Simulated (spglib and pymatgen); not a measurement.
Total pair distribution g(r) of the ideal crystal, all pairs weighted alike, broadened by a Gaussian of σ = 0.08 Å:

```
r (Å)  g(r)
-----  ----
1.3    0.00
1.4    0.09
1.5    0.98
1.6    2.31
1.7    1.15
1.8    0.12
1.9    0.00
2.0    0.01
2.1    0.21
2.2    1.48
2.3    2.21
2.4    0.75
2.5    1.01
2.6    3.26
2.7    2.32
2.8    0.54
2.9    1.07
3.0    1.22
3.1    0.69
3.2    1.06
3.3    0.57
3.4    0.07
3.5    0.03
3.6    0.39
3.7    1.21
3.8    0.83
3.9    0.13
4.0    0.02
4.1    0.31
4.2    1.46
4.3    2.31
4.4    1.65
4.5    2.10
4.6    2.17
4.7    1.37
4.8    0.80
4.9    0.13
5.0    0.03
5.1    0.42
5.2    1.72
5.3    1.55
5.4    0.73
5.5    0.81
5.6    0.55
5.7    0.99
5.8    1.62
5.9    1.62
6.0    1.15
```

### Question
Pick the candidate that matches the pair distribution.
A) Sr2FeH6, Fm-3m (No. 225), a = b = c = 7.4153 Å, α = β = γ = 90.00°
B) Sr2FeO4, I4/mmm (No. 139), a = b = 3.8397 Å, c = 12.3817 Å, α = β = γ = 90.00°
C) SrHI, P4/nmm, origin choice 1 (No. 129), a = b = 4.2896 Å, c = 9.0978 Å, α = β = γ = 90.00°
D) Sr2H3I, P-3m1 (No. 164), a = b = 4.2427 Å, c = 7.6828 Å, α = β = 90.00°, γ = 120.00°

### Answer
A, Sr2FeH6, Fm-3m (No. 225), a = b = c = 7.4153 Å, α = β = γ = 90.00°

Other candidates: Sr2H3I, DFT-relaxed, Materials Project mp-1019269; SrHI, DFT-relaxed, Materials Project mp-24205; Sr2FeO4, DFT-relaxed, Materials Project mp-19102.

Coordinates from mp-1078746 of the Materials Project (computed, not measured). Analysis: spglib and pymatgen, 0.01 Å.
